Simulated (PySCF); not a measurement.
Homolysis of single bonds, series Al OH-H. All species are isolated molecules in the gas phase. One relaxed conformer stands for each flexible species; it need not be the lowest. Strings in code marks are SMILES.

The dipole moment from two functionals at the same geometries (B3LYP-D3(BJ)/def2-TZVP), both in PySCF: PBE-D3(BJ)/def2-TZVP and TPSSh-D3(BJ)/def2-TZVP. 

```tsv
species	PBE-D3(BJ)/def2-TZVP (D)	TPSSh-D3(BJ)/def2-TZVP (D)
radical fragment (`[OH]`)	1.73	1.74
whole molecule (`[AlH2][OH]`)	1.23	1.25
radical fragment (`[AlH2]`)	0.39	0.42
whole molecule (`[AlH3]`)	0.00	0.00
```

Over these rows, drawn at random from the members with no instability flagged (it was tested for open shells, ions and some series alone), PBE minus TPSSh-D3(BJ): mean -0.02 D, from -0.04 D to 0.00 D.
